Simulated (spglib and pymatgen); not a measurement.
Film: AlCr4CuS8, F-43m (No. 216), a = b = c = 9.9807 Å, α = β = γ = 90.00°.

Substrate: Al2O3, R-3c, hexagonal axes (No. 167), a = b = 4.8050 Å, c = 13.1162 Å, α = β = 90.00°, γ = 120.00°; face (001).

Task: Find a small coincidence cell for low-index faces of AlCr4CuS8 on Al2O3 (001), and its misfit.

Result: Several could match; the one computed here: lattice matching after Zur and McGill, cells up to 250 Å², about 3 % in length and 1 % in angle, strain as put on the film; geometry alone, chemistry at the interface ignored.

```csv
film face,film meshes,substrate meshes,area (Å²),side 1 (Å),side 2 (Å),angle (°),strain 1 (%),strain 2 (%)
(001),none,–,–,–,–,–,–,–
(110),none,–,–,–,–,–,–,–
(111),4,9,180.0,14.42,14.42,60.0,+2.1,+2.1
(211),none,–,–,–,–,–,–,–
```

Al2O3: Coordinates from mp-1143 of the Materials Project (computed, not measured).

The structure is the DFT-relaxed one (GGA, GGA+U or r2SCAN) of Materials Project entry mp-1228960. Worked out with spglib and pymatgen to 0.01 Å.
